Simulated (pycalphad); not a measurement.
# Phase fractions of Al-1.071Mg-0.4812Cr (wt.%)

Source of the numbers: pycalphad with the COST 507 light-alloy database (1999); pressure 1 atm. The database dates from 1999; later assessments differ in places, in temperatures and in the compounds included. Not assessed as a whole: an extrapolation from subsystems, which can miss ternary compounds. Amounts are mole fractions of atoms. Diffusion is slow at the low end, where real alloys seldom reach equilibrium.

```tsv
T (°C)	liquid	AL13CR2	fcc	ALMG_BETA
727	1.000	-	-	-
677	0.994	0.006	-	-
627	-	trace	1.000	-
577	-	0.006	0.994	-
527	-	0.011	0.989	-
477	-	0.014	0.986	-
427	-	0.016	0.984	-
377	-	0.017	0.983	-
327	-	0.018	0.982	-
277	-	0.018	0.982	-
227	-	0.019	0.981	-
177	-	0.019	0.981	-
127	-	0.019	0.981	-
77	-	0.019	0.978	0.003
```

Database names, with the compositions (at.%) that they take in these runs: AL13CR2: Al 87 Cr 13; ALMG_BETA: Al 61 Mg 39.
